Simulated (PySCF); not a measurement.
C3H6F2, SMILES CCC(F)F. Geometry: PBE-D3(BJ)/def2-SVP. One conformer was computed; it need not be the lowest.

Method: PBE-D3(BJ)/def2-SVP (PySCF).

Harmonic wavenumbers (cm⁻¹): 113, 218, 244, 383, 492, 669, 766, 861, 968, 980, 1086, 1117, 1129, 1241, 1319, 1341, 1349, 1363, 1400, 1417, 1438, 2964, 2988, 2990, 3037, 3082, 3082. Rotational constants (GHz): 6.873, 4.058, 3.360; symmetry number 1.

Task: Work out the zero-point energy and the ideal-gas rigid-rotor harmonic-oscillator thermochemistry at 298.15 K and 1 atm.

Result: ZPE = ½ Σ hcν = ½ × 38039 cm⁻¹ = 54.38 kcal/mol. H − E(el) = 58.50 kcal/mol. Entropy in cal/(mol K): translation 39.06, rotation 25.64, vibration 9.98, total 74.68. G − E(el) = 36.24 kcal/mol. Cp = 21.02 cal/(mol K). Modes under 150 cm⁻¹ make the vibrational entropy uncertain.
